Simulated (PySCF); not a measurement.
Gas-phase reaction: 2 Al + 3 H2O = Al(OH)3 + AlH3

Method: PySCF energies (xtb for GFN2) plus ideal-gas RRHO corrections (1 bar). † marks an energy on the PBE0/def2-TZVP geometry and frequencies; other levels use their own. MP2 and CCSD(T) freeze the core. Open shells (unrestricted): Al (multiplicity 2, electronic degeneracy 6); the rest are closed-shell singlets. GFN2 has no spin-polarisation term. Spin-orbit splitting is ignored; it lowers the true energy and changes the entropy of Al. B3LYP is the form with VWN-RPA correlation. Al(OH)3, AlH3: computed as isolated molecules; such fragments, hydroxides, amides, oligomers or adducts are transient or little studied in the gas. MP2 isn't extrapolated to the basis-set limit; its ΔH°(298 K) is -815.9 kJ in def2-SVP and -820.1 kJ in def2-TZVPP. CCSD(T) isn't extrapolated to the basis-set limit; its ΔH°(298 K) is -773.8 kJ in def2-SVP and -783.2 kJ in def2-TZVPP. The harmonic model lacks anharmonicity and excited electronic states, which grow with temperature; levels with a mode under 35 cm⁻¹ are left out.

```tsv
level	ΔE electronic, kJ	ΔH°(298 K), kJ	ΔS°(298 K), J/K	ΔG°(2500 K), kJ
B3LYP/def2-TZVP†	-764	-790	-384	96
CCSD(T)/def2-SVP†	-748	-774	-384	112
GFN2-xTB	-1412	-1436	-380	-568
M06-2X/def2-TZVP†	-801	-826	-384	59
MP2/def2-SVP†	-791	-816	-384	69
MP2/def2-TZVPP†	-795	-820	-384	65
PBE/def2-SVP	-774	-799	-381	76
r2SCAN/def2-TZVP†	-812	-838	-384	48
```
ΔH° is lowest at GFN2-xTB and highest at CCSD(T)/def2-SVP†. No reference value is set beside these.
